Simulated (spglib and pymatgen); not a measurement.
## TbMgAg: one structure

The cell below is in an arbitrary setting: basis, origin, orientation and order of atoms are not standard.

```
TbMgAg
1.0
   -7.75359     4.64199    -9.78957
    3.20247     2.05778    -1.56069
    4.78195    -5.36987     2.73217
Ag Mg Tb
3 3 3
Direct
  0.62632   0.80038   0.58321
  0.29299   0.30038   0.58321
  0.95966   0.80038   0.58321
  0.04944   0.80038   0.09611
  0.29299   0.80038   0.82676
  0.53654   0.80038   0.82676
  0.70727   0.30038   0.41177
  0.87871   0.30038   0.16893
  0.29299   0.30038   0.16893
```

Question: Reduce this cell to its standard setting and name the space group.

Answer: Hexagonal, point group -6m2, Pearson symbol hP9; the primitive cell holds 9 atoms. Sites, in one of the equivalent choices of origin:

Space group P-62m (No. 189); a = b = 7.692 Å, c = 4.114 Å, α = β = 90.00°, γ = 120.00°

| atom | site | symmetry | x | y | z |
|---|---|---|---|---|---|
| Tb | 3f | m2m | 0.0000 | 0.5857 | 0.0000 |
| Mg | 3g | m2m | 0.7565 | 0.7565 | 0.5000 |
| Ag | 2d | -6.. | 0.3333 | 0.6667 | 0.5000 |
| Ag | 1a | -62m | 0.0000 | 0.0000 | 0.0000 |

Structure: Materials Project mp-1205829, relaxed with DFT. Worked out with spglib and pymatgen to 0.01 Å.
